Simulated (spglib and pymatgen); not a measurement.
```cif
data_Co4Fe4Y4
_chemical_formula_sum 'Y4 Fe4 Co4'
_space_group_name_H-M_alt 'Imma'
_space_group_IT_number 74
_space_group_name_Hall '-I 2b 2'
_cell_length_a 5.22712
_cell_length_b 5.25183
_cell_length_c 7.04236
_cell_angle_alpha 90.000
_cell_angle_beta 90.000
_cell_angle_gamma 90.000
loop_
_atom_site_label
_atom_site_type_symbol
_atom_site_symmetry_multiplicity
_atom_site_Wyckoff_symbol
_atom_site_fract_x
_atom_site_fract_y
_atom_site_fract_z
_atom_site_occupancy
Y1 Y 4 e 0.00000 0.75000 0.12938 1
Fe1 Fe 4 c 0.25000 0.25000 0.25000 1
Co1 Co 4 b 0.00000 0.00000 0.50000 1
```

Do the factor-group analysis of the Γ-point phonons.

Point group mmm, 6 atoms in the primitive cell, 18 modes. Γ = Ag + B2g + B3g + 2Au + 5B1u + 4B2u + 4B3u. Acoustic: B1u + B2u + B3u. IR active: 4B1u + 3B2u + 3B3u. Raman active: Ag + B2g + B3g. Silent: 2Au. (Labels as in phonopy's character tables, standard setting.)

The structure is the DFT-relaxed one (GGA, GGA+U or r2SCAN) of Materials Project entry mp-1215958. (spglib and pymatgen; tolerance 0.01 Å.)
